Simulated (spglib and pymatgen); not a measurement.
**Ta₅Ga₃ in I4/mcm**

Space group I4/mcm (No. 140); a = 6.7798 Å, b = 6.7798 Å, c = 11.8198 Å, α = 90.00°, β = 90.00°, γ = 90.00°

```
atom  site  symmetry       x       y       z
----  ----  --------  ------  ------  ------
Ta      4c     4/m..  0.0000  0.0000  0.0000
Ta     16l       ..m  0.3388  0.1612  0.1562
Ga      4a       422  0.0000  0.0000  0.2500
Ga      8h      m.2m  0.1338  0.3662  0.0000
```

Task: Decompose the zone-centre vibrations into irreducible representations and say which are IR or Raman active.

Result: Point group 4/mmm, 16 atoms in the primitive cell, 48 modes. Γ = 3A1g + 3A2g + 2B1g + 3B2g + 5Eg + 2A1u + 5A2u + 3B1u + B2u + 8Eu. Acoustic: A2u + Eu. IR active: 4A2u + 7Eu. Raman active: 3A1g + 2B1g + 3B2g + 5Eg. Silent: 3A2g + 2A1u + 3B1u + B2u. (Labels as in phonopy's character tables, standard setting.)

Structure: Materials Project mp-1188462, relaxed with DFT. By spglib and pymatgen, symprec 0.01 Å.
